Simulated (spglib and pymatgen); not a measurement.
## LuAlFe: a form to analyse

Input:

```
CELL_PARAMETERS angstrom
      8.57838     0.00000     0.00000
      0.00000     2.66231     4.56368
      0.00000    -2.66231     4.56368
ATOMIC_POSITIONS crystal
  Lu 0.30270 0.33269 0.33269
  Lu 0.69730 0.33269 0.33269
  Lu 0.17621 0.66886 0.66886
  Lu 0.82379 0.66886 0.66886
  Al 0.23822 0.99561 0.99561
  Al 0.76178 0.99561 0.99561
  Al 0.50000 0.83403 0.34289
  Al 0.50000 0.34289 0.83403
  Fe 0.50000 0.83571 0.83571
  Fe 0.00000 0.17570 0.64402
  Fe 0.00000 0.64402 0.17570
  Fe 0.00000 0.17330 0.17330
```

Find the space group, the conventional cell and the occupied Wyckoff positions.

Orthorhombic, point group mm2, Pearson symbol oS24; the primitive cell holds 12 atoms. Sites, in one of the equivalent choices of origin:

Space group Amm2 (No. 38); a = 8.578 Å, b = 5.325 Å, c = 9.127 Å, α = β = γ = 90.00°

```csv
atom,site,symmetry,x,y,z
Lu,4c,.m.,0.3027,0.0000,0.3327
Lu,4c,.m.,0.1762,0.0000,0.6689
Al,4c,.m.,0.2382,0.0000,0.9956
Al,4e,m..,0.5000,0.2544,0.0885
Fe,2b,mm2,0.5000,0.5000,0.3357
Fe,4d,m..,0.0000,0.2342,0.4099
Fe,2a,mm2,0.0000,0.0000,0.1733
```

The structure is the DFT-relaxed one (GGA, GGA+U or r2SCAN) of Materials Project entry mp-1222488. Analysis: spglib and pymatgen, 0.01 Å.
